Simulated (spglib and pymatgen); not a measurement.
Sn₄As₃ structure problem

```cif
data_As9Sn12
_chemical_formula_sum 'Sn12 As9'
_space_group_name_H-M_alt 'R-3m :H'
_space_group_IT_number 166
_space_group_name_Hall '-R 3 2"'
_cell_length_a 4.11325
_cell_length_b 4.11325
_cell_length_c 36.49177
_cell_angle_alpha 90.000
_cell_angle_beta 90.000
_cell_angle_gamma 120.000
loop_
_atom_site_label
_atom_site_type_symbol
_atom_site_symmetry_multiplicity
_atom_site_Wyckoff_symbol
_atom_site_fract_x
_atom_site_fract_y
_atom_site_fract_z
_atom_site_occupancy
Sn1 Sn 6 c 0.00000 0.00000 0.36477 1
Sn2 Sn 6 c 0.00000 0.00000 0.21086 1
As1 As 6 c 0.00000 0.00000 0.07002 1
As2 As 3 b 0.00000 0.00000 0.50000 1
```

Question: List the strongest reflections for neutron radiation (λ = 1.5401 Å).

Answer: Simulated powder pattern, neutron, λ = 1.5401 Å (kinematic, ideal powder, no thermal factors, coherent scattering alone; the 30 strongest lines at most, above 1 %, up to 2θ = 90°):

| 2θ (°) | d (Å) | I/Imax (%) | hkl |
|---|---|---|---|
| 21.90 | 4.055 | 2.2 | (0009) |
| 30.36 | 2.941 | 100 | (1 0 -1 7) |
| 42.95 | 2.104 | 47 | (0 1 -1 14) |
| 43.98 | 2.057 | 53 | (1 1 -2 0) |
| 47.27 | 1.921 | 4.5 | (1 0 -1 16) |
| 49.52 | 1.839 | 1.6 | (0 1 -1 17) |
| 49.65 | 1.834 | 2.9 | (1 1 -2 9) |
| 52.61 | 1.738 | 9.1 | (0 0 0 21) |
| 53.75 | 1.704 | 2.1 | (1 1 -2 12) |
| 54.19 | 1.691 | 2.2 | (1 0 -1 19) |
| 54.37 | 1.685 | 36 | (0 2 -2 7) |
| 63.15 | 1.471 | 25 | (2 0 -2 14) |
| 64.19 | 1.449 | 5.2 | (0 1 -1 23) |
| 66.54 | 1.404 | 2.6 | (0 2 -2 16) |
| 70.92 | 1.327 | 35 | (1 1 -2 21) |
| 72.26 | 1.306 | 1.4 | (0 2 -2 19) |
| 72.27 | 1.306 | 1.9 | (0 1 -1 26) |
| 72.41 | 1.304 | 47 | (2 1 -3 7) |
| 77.98 | 1.224 | 12 | (1 0 -1 28) |
| 78.07 | 1.223 | 3.7 | (1 1 -2 24) |
| 78.55 | 1.216 | 2.0 | (0 0 0 30) |
| 80.14 | 1.196 | 37 | (1 2 -3 14) |
| 80.86 | 1.187 | 21 | (3 0 -3 0) |
| 81.08 | 1.185 | 3.9 | (2 0 -2 23) |
| 83.24 | 1.159 | 4.0 | (2 1 -3 16) |
| 84.93 | 1.141 | 1.6 | (1 2 -3 17) |
| 85.03 | 1.140 | 1.4 | (3 0 -3 9)+(0 3 -3 9) |
| 87.09 | 1.118 | 2.8 | (1 0 -1 31) |
| 88.61 | 1.102 | 2.3 | (2 1 -3 19) |
| 88.62 | 1.102 | 1.6 | (2 0 -2 26) |

Coordinates from mp-12531 of the Materials Project (computed, not measured). By spglib and pymatgen, symprec 0.01 Å.
